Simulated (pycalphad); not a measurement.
Phase fractions of Al-0.22Zn-1.37Sn (at.%)

Source of the numbers: pycalphad with the COST 507 light-alloy database (1999); pressure 1 atm. The database dates from 1999; later assessments differ in places, in temperatures and in the compounds included. Amounts are mole fractions of atoms.

```tsv
T (K)	LIQUID	FCC_A1	BCT_A5
940	1.000	-	-
900	0.205	0.795	-
860	0.038	0.962	-
820	0.020	0.980	-
780	0.017	0.983	-
740	0.016	0.984	-
700	0.015	0.985	-
660	0.015	0.985	-
620	0.015	0.985	-
580	0.014	0.986	-
540	0.014	0.986	-
500	-	0.986	0.014
460	-	0.986	0.014
420	-	0.986	0.014
380	-	0.986	0.014
```

FCC_A1 is fcc; BCT_A5 is bct (Sn).
